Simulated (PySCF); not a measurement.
Input file for PySCF: R-B3LYP/6-31G* on BeF+, 2S+1 = 1, a point of a bond scan (R = 1.360 Å). Charge +1.

```python
from pyscf import gto, scf, dft, mp
from pyscf.data.elements import chemcore

mol = gto.M(
    atom='''
    Be    0.00000000    0.00000000    0.00000000
    F     0.00000000    0.00000000    1.35990500
    ''',
    basis='6-31g*',
    cart=True,
    charge=1, spin=0, verbose=3, max_memory=1800)
mf = dft.RKS(mol, xc='b3lyp')
mf.conv_tol = 1e-8
mf.max_cycle = 100
mf.kernel()
if not mf.converged:
    mf = mf.newton().run(mf.mo_coeff, mf.mo_occ)
```

Question: Give the final energy of this run.

Answer: -114.2750 hartree.
